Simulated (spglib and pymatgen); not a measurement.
Space group P6₃/mmc (No. 194); a = 6.0954 Å, b = 6.0954 Å, c = 15.9901 Å, α = 90.00°, β = 90.00°, γ = 120.00°

| atom | site | symmetry | x | y | z |
|---|---|---|---|---|---|
| Ba | 2b | -6m2 | 0.0000 | 0.0000 | 0.2500 |
| Ba | 4f | 3m. | 0.6667 | 0.3333 | 0.1234 |
| Sr | 2a | -3m. | 0.0000 | 0.0000 | 0.0000 |
| Ta | 4f | 3m. | 0.3333 | 0.6667 | 0.1563 |
| O | 6h | mm2 | 0.0360 | 0.5180 | 0.2500 |
| O | 12k | .m. | 0.1736 | 0.3471 | 0.1015 |

With the formal charges Ba +2, Sr +2, Ta +5, O -2, give the electrostatic site potentials and the Ewald energy per formula unit.

Ewald energy -530.89 eV per Ba3SrTa2O9 (-51223 kJ/mol). Potentials: Ba (2b) -18.09 V, Ba (4f) -17.68 V, Sr (2a) -24.57 V, Ta (4f) -49.14 V, O (6h) 24.76 V, O (12k) 22.15 V (zero of potential: the cell average). This is the point-charge term alone, without repulsion, polarisation or covalency.

The structure is the DFT-relaxed one (GGA, GGA+U or r2SCAN) of Materials Project entry mp-540795. (spglib and pymatgen; tolerance 0.01 Å.)
